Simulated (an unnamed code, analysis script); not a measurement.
## Free-standing triangular Ru monolayer, spacing 2.74 Å: magnetic anisotropy by several levels: cost of one run

unnamed code; unnamed-code DFT on spinors with self-consistent spin-orbit coupling, moments typed along an axis; PBEsol, PAW set soft_1; PAW set soft_1. The cell holds 2 atoms.

File input.yaml:

```yaml
crystal:
  lattice:
    - [2.74, 0.0, 0.0]
    - [-2.74, 4.74582, 0.0]
    - [0.0, 0.0, 14.0]
  atoms:
    - { symbol: Ru, position: [0.0, 0.0, 0.5], spin: 1.31, spin_axis: [0.0, 1.0, 0.0] }
    - { symbol: Ru, position: [0.0, 0.5, 0.5], spin: 1.31, spin_axis: [0.0, -1.0, 0.0] }
kpoints:
  mp_grid: { grid: [16, 8, 1] }
hamiltonian:
  xc: pbesol
  pseudopotentials: { kind: paw_fr, paw: { folder: soft_1 }, xc_functional: pbe }
scf:
  occupations: { method: fermi_dirac, width: 0.05 }
  max_iter: 120
  convergence: { dr2_threshold: 1.0e-08 }
  lower_state_search: "off"
basis:
  ecutwfc: 420.0
magnetization:
  noncollinear: true
  spin_orbit: true
output:
  hubbard: { sites: [{ species: Ru, l: d }] }
```

Run with:

```sh
$ dft run input.yaml --threads 1 --pin off --max-ram 2048MiB --backend cpu --events-out ev --progress --plain --runs-dir out
```

For reference, a run of the same kind (2 atoms, 85 k-points, 40 bands, 3,565 plane waves and two-component spinors; 21 SCF cycles) took 4.3 min and 1.2 GiB on the same hardware.

Q: Estimate wall time and peak memory on 1 thread of Arm Neoverse V2, shared host.

A cutoff of 420 eV is a sphere of radius 10.5 Å⁻¹, so a cell of 182 Å³ holds about V·G³/6π² = 3,558 plane waves. Symmetry cuts the 16×8×1 mesh from 128 to 41 points. The run has 41 k-points, 40 bands, 3,565 plane waves and two-component spinors. Taking the work of a cycle as k-points × spins × bands × plane waves, that is 0.48 times the reference, or 2.1 min at the reference's 21 cycles. The run needed 20 SCF cycles, which makes it about 2 min. One copy of the wavefunctions takes 0.17 GiB at 16 bytes a coefficient, against 0.36 GiB in the reference; grids, projectors and work arrays come on top. Measured: about 2 min, with a peak of 0.84 GiB. The estimate holds within 25 %.

[Logs and program files are shortened in this print: banners, set-up blocks, solver, clock and traceback lines can be left out without a mark of their own.]

[Logs are printed without paths, hosts, clocks, repeated set-up lines and the standing remarks that a program may print on its own settings, such as how far it seeks lower states.]

[Hosts, paths, dates, database ids (printed as entryN), source tags and the programs' standing remarks are cut or masked in the printed files.]
